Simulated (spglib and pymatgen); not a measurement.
```cif
data_Ca4Ge4Mn4O16
_chemical_formula_sum 'Ca4 Mn4 Ge4 O16'
_space_group_name_H-M_alt 'Pnma'
_space_group_IT_number 62
_space_group_name_Hall '-P 2ac 2n'
_cell_length_a 11.44421
_cell_length_b 6.60577
_cell_length_c 5.15177
_cell_angle_alpha 90.000
_cell_angle_beta 90.000
_cell_angle_gamma 90.000
loop_
_atom_site_label
_atom_site_type_symbol
_atom_site_symmetry_multiplicity
_atom_site_Wyckoff_symbol
_atom_site_fract_x
_atom_site_fract_y
_atom_site_fract_z
_atom_site_occupancy
Ca1 Ca 4 c 0.22274 0.25000 0.51049 1
Mn1 Mn 4 a 0.00000 0.00000 0.00000 1
Ge1 Ge 4 c 0.41146 0.25000 0.07430 1
O1 O 4 c 0.08673 0.75000 0.23185 1
O2 O 4 c 0.05175 0.25000 0.26472 1
O3 O 8 d 0.34390 0.03692 0.22641 1
```

**Question.** How many optical modes are there at Γ, of which symmetry, and which show in IR and Raman spectra?

**Answer.** Point group mmm, 28 atoms in the primitive cell, 84 modes. Γ = 11Ag + 7B1g + 11B2g + 7B3g + 10Au + 14B1u + 10B2u + 14B3u. Acoustic: B1u + B2u + B3u. IR active: 13B1u + 9B2u + 13B3u. Raman active: 11Ag + 7B1g + 11B2g + 7B3g. Silent: 10Au. (Labels as in phonopy's character tables, standard setting.)

The structure is the DFT-relaxed one (GGA, GGA+U or r2SCAN) of Materials Project entry mp-1214074. (spglib and pymatgen; tolerance 0.01 Å.)
